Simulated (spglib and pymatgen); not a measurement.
Ca(TiS2)8 structure problem

Space group P-3m1 (No. 164); a = b = 6.8486 Å, c = 12.7872 Å, α = β = 90.00°, γ = 120.00°

```json
[
 {"atom": "Ca", "site": "1a", "symmetry": "-3m.", "x": "0.0000", "y": "0.0000", "z": "0.0000"},
 {"atom": "Ti", "site": "6i", "symmetry": ".m.", "x": "0.0042", "y": "0.5021", "z": "0.2701"},
 {"atom": "Ti", "site": "2c", "symmetry": "3m.", "x": "0.0000", "y": "0.0000", "z": "0.2749"},
 {"atom": "S", "site": "6i", "symmetry": ".m.", "x": "0.3330", "y": "0.1665", "z": "0.1575"},
 {"atom": "S", "site": "6i", "symmetry": ".m.", "x": "0.1673", "y": "0.3346", "z": "0.3802"},
 {"atom": "S", "site": "2d", "symmetry": "3m.", "x": "0.3333", "y": "0.6667", "z": "0.1573"},
 {"atom": "S", "site": "2d", "symmetry": "3m.", "x": "0.6667", "y": "0.3333", "z": "0.3766"}
]
```

Primitive lattice vectors (Å):
```
 6.8486   0.0000   0.0000
-3.4243   5.9310   0.0000
 0.0000   0.0000  12.7872
```

Task: Give the reciprocal lattice vectors (with 2π) and the volume of the Brillouin zone.

Result: rows in 1/Å:
```
0.9174  0.5297  0.0000
0.0000  1.0594  0.0000
0.0000  0.0000  0.4914
```

Zone volume 0.4776 Å⁻³.

Task: Reduce the Γ-centred 4×4×2 Monkhorst–Pack mesh by symmetry and time reversal: how many points are left?

Result: 8 of 32.

Coordinates from mp-1048589 of the Materials Project (computed, not measured). By spglib and pymatgen, symprec 0.01 Å.
